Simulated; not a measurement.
Job for the program: R-CCSD(T)/cc-pVDZ on C4H8O (SMILES CC(C)C=O).

Input for the program:
```yaml
crystal:
  periodic: [false, false, false]
  atoms:
    - {symbol: C, position_ang: [-1.30700178, -0.44290598, -0.25827293]}
    - {symbol: C, position_ang: [0.07589645, 0.20782789, -0.37883850]}
    - {symbol: C, position_ang: [1.18586816, -0.74798153, 0.07365392]}
    - {symbol: C, position_ang: [0.11519649, 1.45413277, 0.47113502]}
    - {symbol: O, position_ang: [0.30544267, 2.57052686, 0.06596153]}
    - {symbol: H, position_ang: [-1.34429243, -1.36043150, -0.84751326]}
    - {symbol: H, position_ang: [-1.52742252, -0.70512662, 0.77966663]}
    - {symbol: H, position_ang: [-2.09376940, 0.22317153, -0.61522342]}
    - {symbol: H, position_ang: [0.25127245, 0.51791243, -1.41096480]}
    - {symbol: H, position_ang: [2.17268480, -0.29878221, -0.04672570]}
    - {symbol: H, position_ang: [1.06225858, -1.02242900, 1.12439020]}
    - {symbol: H, position_ang: [1.15558185, -1.66612951, -0.51501078]}
    - {symbol: H, position_ang: [-0.05171532, 1.27021488, 1.55774208]}
basis:
  gaussian:
    orbitals: cc-pVDZ
magnetization: {spin_polarized: false}
correlation: {method: ccsd_t, electrons: outside_noble_gas}
scf: {lower_state_search: off}
```

Output:

```
WARN dft: RAYON_NUM_THREADS=1 ignored (pool sized by the plan → 1); use --threads N
Functional definition: HF
these checks for a lower state are left out or cut short: stability, starts, cluster_reference, orbital_swaps, neighbouring_geometries, increment
integrals: 0.16 GiB planned
995 factors; integrals over basis functions are off by at most 1.2e-3 eV
mean field: 0.29 GiB planned
mean field evaluation 1: about -6281.9793 eV, gradient 3.9e1 eV
mean field evaluation 2: about -6282.1657 eV, gradient 3.9e1 eV
mean field evaluation 4: about -6285.8301 eV, gradient 5.1e0 eV
mean field evaluation 8: about -6285.9216 eV, gradient 4.5e-1 eV
mean field -6285.92329832 eV, -231.0034204615 hartree, gradient 1.5e-6 eV, S^2 0.000000; 0 other end points of the search recorded, 0 dependent functions left out
5 core orbitals not correlated
reference -6285.92329832 eV, -231.0034204615 hartree; 15, 15 occupied and 90, 90 virtual orbitals, 995 factors
second order -20.26326796 eV of doubles, -0.00000000 eV of singles
coupled cluster: 0.54 GiB planned
cycle   1  -20.99749842 eV  change   -7.3e-1 eV  update   1.1e-1
cycle   2  -21.55654066 eV  change   -5.6e-1 eV  update   3.2e-2
cycle   3  -21.70966028 eV  change   -1.5e-1 eV  update   1.7e-2
cycle   4  -21.70598127 eV  change    3.7e-3 eV  update   4.1e-3
cycle   5  -21.70679868 eV  change   -8.2e-4 eV  update   1.6e-3
cycle   6  -21.70701571 eV  change   -2.2e-4 eV  update   4.8e-4
cycle   7  -21.70668411 eV  change    3.3e-4 eV  update   1.8e-4
cycle   8  -21.70665793 eV  change    2.6e-5 eV  update   5.4e-5
cycle   9  -21.70666386 eV  change   -5.9e-6 eV  update   2.0e-5
perturbative correction -0.67598082 eV, -0.0248418370 hartree
Total energy: -6308.30594301 eV, -231.8259674821 hartree
Checks for a lower state left out: stability, starts, cluster_reference, orbital_swaps, neighbouring_geometries, increment
```

The calculation finished and met its thresholds.

Cost: very roughly 27 core-seconds.
